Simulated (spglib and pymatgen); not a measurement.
Simulated powder pattern, Co Kα, λ = 1.79026 Å (kinematic, ideal powder, no thermal factors, no anomalous dispersion; the 14 strongest lines at most, above 1 %, up to 2θ = 90°):

```tsv
2θ (°)	I/Imax (%)
24.03	1.1
27.29	1.7
36.67	100
38.98	42
49.20	11
56.30	15
64.48	20
69.09	33
77.98	12
83.71	5.0
83.75	9.9
```

Question: Which structure gives this pattern?
A) EuIn, P4/mmm (No. 123), a = b = 3.7946 Å, c = 4.3007 Å, α = β = γ = 90.00°
B) In2Te3, R-3m, hexagonal axes (No. 166), a = b = 4.3482 Å, c = 29.3671 Å, α = β = 90.00°, γ = 120.00°
C) EuAl, Pmmn, origin choice 1 (No. 59), a = 5.7507 Å, b = 9.4778 Å, c = 9.9752 Å, α = β = γ = 90.00°
D) InAs, P6₃mc (No. 186), a = b = 4.3114 Å, c = 7.0888 Å, α = β = 90.00°, γ = 120.00°

Answer: A, EuIn, P4/mmm (No. 123), a = b = 3.7946 Å, c = 4.3007 Å, α = β = γ = 90.00°

Other candidates: InAs, DFT-relaxed, Materials Project mp-1007652; In2Te3, DFT-relaxed, Materials Project mp-1068510; EuAl, DFT-relaxed, Materials Project mp-1189619.

Structure: Materials Project mp-1058490, relaxed with DFT. Worked out with spglib and pymatgen to 0.01 Å.
